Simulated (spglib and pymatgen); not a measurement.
Space group Pm-3m (No. 221); a = 2.8558 Å, b = 2.8558 Å, c = 2.8558 Å, α = 90.00°, β = 90.00°, γ = 90.00°

| atom | site | symmetry | x | y | z |
|---|---|---|---|---|---|
| Mn | 1a | m-3m | 0.0000 | 0.0000 | 0.0000 |
| V | 1b | m-3m | 0.5000 | 0.5000 | 0.5000 |

Problem. How many optical modes are there at Γ, of which symmetry, and which show in IR and Raman spectra?

Solution. Point group m-3m, 2 atoms in the primitive cell, 6 modes. Γ = 2T1u. Acoustic: T1u. IR active: T1u. Raman active: none. Silent: none. (Labels as in phonopy's character tables, standard setting.)

Structure: Materials Project mp-316, relaxed with DFT. Analysis: spglib and pymatgen, 0.01 Å.
